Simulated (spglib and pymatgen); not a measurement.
The cell below is in an arbitrary setting: basis, origin, orientation and order of atoms are not standard.

```xyz
8
Lattice="-4.1996 -4.1996 0.0000 -4.1996 0.0000 0.0000 4.1996 0.0000 -4.1996" Properties=species:S:1:pos:R:3 pbc="T T T"
Cu    -2.2337    -1.2986    -1.0597
Mg    -2.2337    -3.3984    -3.1595
Mg    -0.1338    -1.2986    -3.1595
Mg    -4.3335    -3.3984    -1.0597
O     -4.3335    -1.2986    -1.0597
O     -6.4333    -3.3984    -1.0597
O     -4.3335    -3.3984    -3.1595
O     -2.2337    -1.2986    -3.1595
```

Q: Reduce this cell to its standard setting and name the space group.

A: Cubic, point group m-3m, Pearson symbol cP8; the primitive cell holds 8 atoms. Sites, in one of the equivalent choices of origin:

Space group Pm-3m (No. 221); a = b = c = 4.1996 Å, α = β = γ = 90.00°

```json
[
 {"atom": "Mg", "site": "3c", "symmetry": "4/mm.m", "x": "0.0000", "y": "0.5000", "z": "0.5000"},
 {"atom": "Cu", "site": "1a", "symmetry": "m-3m", "x": "0.0000", "y": "0.0000", "z": "0.0000"},
 {"atom": "O", "site": "3d", "symmetry": "4/mm.m", "x": "0.0000", "y": "0.0000", "z": "0.5000"},
 {"atom": "O", "site": "1b", "symmetry": "m-3m", "x": "0.5000", "y": "0.5000", "z": "0.5000"}
]
```

Structure: Materials Project mp-1099249, relaxed with DFT. (spglib and pymatgen; tolerance 0.01 Å.)
